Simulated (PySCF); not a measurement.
Gas-phase reaction: InH + Cl + H ⇌ InH2Cl

Computed with PySCF (xtb for GFN2) and rigid-rotor harmonic-oscillator thermochemistry at 1 bar. † marks an energy on the PBE0/def2-TZVP geometry and frequencies; other levels use their own. CCSD(T) freezes the core. Open shells (unrestricted): Cl (multiplicity 2, electronic degeneracy 6), H (multiplicity 2); the rest are closed-shell singlets. GFN2 has no spin-polarisation term. Spin-orbit splitting is ignored; it lowers the true energy and changes the entropy of Cl. B3LYP is the form with VWN-RPA correlation. In: scalar-relativistic def2 core potential, no spin-orbit coupling. InH, InH2Cl: computed as isolated molecules; such fragments, hydroxides, amides, oligomers or adducts are transient or little studied in the gas. CCSD(T) isn't extrapolated to the basis-set limit; its ΔH°(298 K) is -510.2 kJ in def2-SVP and -541.5 kJ in def2-TZVPP. The harmonic model lacks anharmonicity and excited electronic states, which grow with temperature; levels with a mode under 35 cm⁻¹ are left out.

ΔH° and ΔS° at 298 K: B3LYP/def2-TZVP† -524 kJ, -214 J/K; CCSD(T)/def2-SVP† -510 kJ, -214 J/K; CCSD(T)/def2-TZVPP† -542 kJ, -214 J/K; GFN2-xTB -533 kJ, -213 J/K; HF/def2-TZVP† -425 kJ, -214 J/K.

Problem. With the heat capacities included, give log10 K (1 bar) at 500, 800, 1200, 1400, 1800 K from B3LYP/def2-TZVP†, CCSD(T)/def2-SVP†, CCSD(T)/def2-TZVPP†, GFN2-xTB, HF/def2-TZVP†.

Solution. 
```tsv
T (K)	B3LYP/def2-TZVP†	CCSD(T)/def2-SVP†	CCSD(T)/def2-TZVPP†	GFN2-xTB	HF/def2-TZVP†
500	43.5	42.0	45.3	44.4	33.1
800	22.8	21.9	24.0	23.4	16.4
1200	11.3	10.7	12.1	11.8	7.0
1400	8.0	7.5	8.7	8.4	4.3
1800	3.6	3.2	4.1	4.0	0.8
```
